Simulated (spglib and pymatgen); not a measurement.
Film: NiP, Cmc2₁ (No. 36), a = 10.1043 Å, b = 5.8895 Å, c = 4.9330 Å, α = β = γ = 90.00°.

Substrate: Cu, Fm-3m (No. 225), a = b = c = 3.5774 Å, α = β = γ = 90.00°; face (001).

Question: How well do low-index faces of NiP match Cu (001)? Give a small common cell within about 3 % in length and 1 % in angle.

Answer: This is not unique; one that fits is lattice matching after Zur and McGill, cells up to 250 Å², about 3 % in length and 1 % in angle, strain as put on the film; geometry alone, chemistry at the interface ignored.

| film face | film meshes | substrate meshes | area (Å²) | side 1 (Å) | side 2 (Å) | angle (°) | strain 1 (%) | strain 2 (%) |
|---|---|---|---|---|---|---|---|---|
| (100) | 3 | 14 | 89.6 | 5.06 | 17.71 | 90.0 | +2.6 | +0.2 |
| (010) | 1 | 8 | 51.2 | 5.06 | 10.12 | 90.0 | +2.6 | +0.1 |
| (001) | 5 | 24 | 153.6 | 10.12 | 16.00 | 71.6 | +0.1 | +2.8 |
| (110) | 3 | 14 | 89.6 | 5.06 | 17.71 | 90.0 | +2.6 | +0.9 |

Cu: Structure: Materials Project mp-30, relaxed with DFT.

Coordinates from mp-1102036 of the Materials Project (computed, not measured). By spglib and pymatgen, symprec 0.01 Å.
